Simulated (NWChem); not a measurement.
```tsv
	SMILES	formula	geometry optimised at
A	C[Si](C)(F)F	C2H6F2Si	PBE0/def2-SVP
B	[NH]=[W](=[O])([F])[Cl]	WNHOClF	PBE0/def2-SVP
C	[O]=[Mo](=[O])([OH])[Cl]	MoHO3Cl	PBE0/def2-SVP
D	[SiH3][O][GeH3]	GeSiH6O	PBE-D3(BJ)/def2-SVP
```

### Question
Rank by dipole moment, lowest first, as NWChem gives it at BP86/def2-SVP; def2 core potentials past Kr. Flexible species stand in one conformer each, which need not be the lowest.

### Answer
D (1.20 D), B (1.51 D), A (2.34 D), C (2.92 D)
